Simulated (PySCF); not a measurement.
Gas-phase reaction: 2 InI + 3 F2 → 2 InF3 + I2

Computed with PySCF and rigid-rotor harmonic-oscillator thermochemistry at 1 bar. † marks an energy on the PBE0/def2-TZVP geometry and frequencies. MP2 and CCSD(T) freeze the core. All species are closed-shell singlets. I, In: scalar-relativistic def2 core potential, no spin-orbit coupling. MP2 isn't extrapolated to the basis-set limit. CCSD(T) isn't extrapolated to the basis-set limit.

MP2/def2-SVP† gives ΔH°(298 K) = -1503 kJ.

Task: What do HF/def2-TZVP†, CCSD(T)/def2-TZVPP†, MP2/def2-TZVPP† give?

Result: HF/def2-TZVP†: -1529 kJ; CCSD(T)/def2-TZVPP†: -1414 kJ; MP2/def2-TZVPP†: -1486 kJ. For scale, ΔH°(298 K) is -1503 kJ at this level, -1439 kJ at ωB97M-V/def2-TZVP†, and runs from -1529 to -1052 kJ over the 18 levels computed.
